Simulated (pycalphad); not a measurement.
Source of the numbers: pycalphad with the COST 507 light-alloy database (1999); pressure 1 atm. No gas phase is included, though pure Zn would boil below 1177 °C. The database dates from 1999; later assessments differ in places, in temperatures and in the compounds included. Diffusion is slow at the low end, where real alloys seldom reach equilibrium.

How does the equilibrium phase assembly of Cu-46.21Zn (wt.%) change on cooling from 1177 °C to 77 °C?


| T (°C) | phases above | phases below |
|---|---|---|
| 879.5 | liquid | bcc + liquid |
| 872.4 | bcc + liquid | bcc |
| 445 ± 2 | bcc | ordered bcc (B2) |
Changes were sought between steps of 20 K, so a narrower field can be missed.
